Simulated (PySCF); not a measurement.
Gas-phase reaction: 2 GaH3 + GaCl3 + 2 C3H6 (propylene) = 3 Ga(CH3)2Cl

Computed with PySCF and rigid-rotor harmonic-oscillator thermochemistry at 1 bar. † marks an energy on the PBE0/def2-TZVP geometry and frequencies. MP2 freezes the core. All species are closed-shell singlets. B3LYP is the form with VWN-RPA correlation. Ga: all electrons, no relativistic terms. GaH3, Ga(CH3)2Cl: computed as isolated molecules; such fragments, hydroxides, amides, oligomers or adducts are transient or little studied in the gas. MP2 isn't extrapolated to the basis-set limit.

```csv
level,"ΔH°(298 K), kJ"
B3LYP/def2-TZVP†,(withheld)
M06-2X/def2-TZVP†,-466
MP2/def2-SVP†,(withheld)
MP2/def2-TZVPP†,-478
ωB97M-V/def2-TZVP†,-431
```

Problem. What belongs in the gaps?

Solution. 
- B3LYP/def2-TZVP†, ΔH°(298 K), kJ: -393
- MP2/def2-SVP†, ΔH°(298 K), kJ: -414
